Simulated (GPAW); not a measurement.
GPAW run on NiSi2 (I4mm, 3 atoms in the cell): self-consistent single point.

Level of theory: PBE, GPAW PAW datasets PBE (gpaw-data 1.0.1) (plane waves; GPAW).

```
CELL_PARAMETERS angstrom
      0.00000     2.69688     2.69688
      2.69688     0.00000     2.69688
      2.69688     2.69688     0.00000
ATOMIC_POSITIONS crystal
  Si 0.25000 0.25000 0.25000
  Si 0.75000 0.75000 0.75000
  Ni 0.00927 0.00927 0.99073
```

Reference input (self-consistent single point, DFT PBE, plane waves, GPAW PAW datasets PBE (gpaw-data 1.0.1)): mode = pw; ecut = 850 eV; xc = PBE; kpts = 5 5 5; mesh shift (steps) = 0 0 0; occupations.name = methfessel-paxton; occupations.width = 0.1 eV; occupations.order = 0; nbands = -11; convergence.density = 1e-05 e/electron; symmetry.symmorphic = false; symmetry.tolerance = 0.0005. This run's input differs from it in these lines:

```diff
@@ -2,3 +2,3 @@
 from ase.units import GPa
-from gpaw import GPAW, PW
+from gpaw import GPAW, PW, FermiDirac
 
@@ -15,4 +15,4 @@
             xc='PBE',
-            kpts=(5, 5, 5),
-            occupations={'name': 'methfessel-paxton', 'width': 0.1, 'order': 0},
+            kpts={'size': (8, 8, 8), 'gamma': True},
+            occupations=FermiDirac(0.3),
             nbands=-11,
```

Output, abridged:

```
     iter     time        total  log10-change:
                         energy   eigst   dens
iter:   1 --:--:--   -19.632896
iter:   2 --:--:--   -19.407134   -0.54  -1.17
iter:   3 --:--:--   -19.211148   -1.25  -1.19
iter:   4 --:--:--   -19.095785   -2.14  -1.28
iter:   5 --:--:--   -19.091656   -2.81  -1.69
iter:   6 --:--:--   -19.161262   -2.54  -2.08
iter:   7 --:--:--   -19.098742   -2.78  -1.96
iter:   8 --:--:--   -19.098689   -5.22  -3.01
iter:   9 --:--:--   -19.099426c  -4.93  -3.03
iter:  10 --:--:--   -19.099446c  -6.27  -2.92
iter:  11 --:--:--   -19.098622c  -4.70  -2.92
iter:  12 --:--:--   -19.098600c  -6.31  -3.49
iter:  13 --:--:--   -19.098570c  -6.71  -3.52
iter:  14 --:--:--   -19.098563c  -7.09  -3.61
iter:  15 --:--:--   -19.098559c  -7.05  -3.71
iter:  16 --:--:--   -19.098545c  -7.13  -3.78
iter:  17 --:--:--   -19.098535c  -7.40c -3.87
iter:  18 --:--:--   -19.098535c  -7.08  -3.95
iter:  19 --:--:--   -19.098531c  -7.49c -4.14
iter:  20 --:--:--   -19.098527c  -8.19c -4.33
iter:  21 --:--:--   -19.098526c  -8.75c -4.39
iter:  22 --:--:--   -19.098527c  -8.36c -4.42
iter:  23 --:--:--   -19.098527c  -9.69c -4.56
iter:  24 --:--:--   -19.098522c  -8.56c -4.59
iter:  25 --:--:--   -19.098522c -10.03c -5.05c
Converged after 25 iterations.

Dipole moment: (-0.000004, -0.000004, -0.631242) |e|*Ang

Energy contributions relative to reference atoms: (reference = -57140.686948)

Kinetic:        +16.836783
Potential:      -11.308002
External:        +0.000000
XC:             -24.535575
Entropy (-ST):   -0.254467
Local:           +0.035506
SIC:             +0.000000
--------------------------
Free energy:    -19.225756
Extrapolated:   -19.098522

Showing only first 2 kpts
 Kpt  Band  Eigenvalues  Occupancy
  0    10     11.54635    0.00480
  0    11     11.54635    0.00480
  0    12     11.59180    0.00413
  0    13     12.01531    0.00101

  1    10      9.65375    1.13845
  1    11      9.65947    1.12908
  1    12     10.70733    0.07587
  1    13     12.55677    0.00017

Fermi level: 9.73735

No gap
No difference between direct/indirect transitions
Energy (eV): -19.098522

Forces in eV/Ang:
  0 Si    0.00000   -0.00000    0.26918
  1 Si    0.00000    0.00000    0.26918
  2 Ni    0.00000    0.00000   -0.53892

Stress tensor:
    -0.040739     0.000000     0.000000
     0.000000    -0.040739     0.000000
     0.000000     0.000000    -0.039672
Stress (GPa, Voigt): [-6.5271 -6.5271 -6.3561  0.      0.      0.    ]
```

The run converged in 25 iterations. GPAW prints stress with tension positive. Against the reference run the free energy drops by 56.2 meV/atom, the pressure hardly changes (6.54 to 6.47 GPa) and the largest force goes from 0.561 to 0.539 eV/Å.

The starting cell has typed, rounded lattice constants, without a prior relaxation at this level. Its lattice was rescaled by up to half a per cent. One atom was moved a little off its site on purpose. Spin polarisation is off. With a pressure of about 6 GPa the cell is away from its equilibrium volume at this level.

Cost on one core of a shared machine: roughly 3 min.
